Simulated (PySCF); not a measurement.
Gas-phase reaction: Sb₂ + 6 HBr ⇌ 2 SbBr₃ + 3 H₂

Energies from PySCF, thermal terms from the rigid-rotor harmonic-oscillator model, ideal gas at 1 bar. † marks an energy on the PBE0/def2-TZVP geometry and frequencies. CCSD(T) freezes the core. All species are closed-shell singlets. B3LYP is the form with VWN-RPA correlation. Sb: scalar-relativistic def2 core potential, no spin-orbit coupling. Br: all electrons, no relativistic terms. CCSD(T) isn't extrapolated to the basis-set limit; its ΔH°(298 K) is -250.5 kJ in def2-SVP and -334.9 kJ in def2-TZVPP. The harmonic model lacks anharmonicity and excited electronic states, which grow with temperature; levels with a mode under 35 cm⁻¹ are left out. Soft modes under 120 cm⁻¹ make the harmonic entropy rough for SbBr₃.

ΔH° and ΔS° at 298 K: B3LYP/def2-TZVP† -401 kJ, -307 J/K; CCSD(T)/def2-SVP† -250 kJ, -307 J/K; CCSD(T)/def2-TZVPP† -335 kJ, -307 J/K.

Question: With the heat capacities included, give log10 K (1 bar) at 600, 800, 1000, 1400, 2000 K from B3LYP/def2-TZVP†, CCSD(T)/def2-SVP†, CCSD(T)/def2-TZVPP†.

Answer: 
```json
[
 {"T (K)": "600", "B3LYP/def2-TZVP†": "19.3", "CCSD(T)/def2-SVP†": "6.2", "CCSD(T)/def2-TZVPP†": "13.5"},
 {"T (K)": "800", "B3LYP/def2-TZVP†": "10.9", "CCSD(T)/def2-SVP†": "1.0", "CCSD(T)/def2-TZVPP†": "6.6"},
 {"T (K)": "1000", "B3LYP/def2-TZVP†": "5.9", "CCSD(T)/def2-SVP†": "-1.9", "CCSD(T)/def2-TZVPP†": "2.5"},
 {"T (K)": "1400", "B3LYP/def2-TZVP†": "0.4", "CCSD(T)/def2-SVP†": "-5.3", "CCSD(T)/def2-TZVPP†": "-2.1"},
 {"T (K)": "2000", "B3LYP/def2-TZVP†": "-3.7", "CCSD(T)/def2-SVP†": "-7.6", "CCSD(T)/def2-TZVPP†": "-5.4"}
]
```
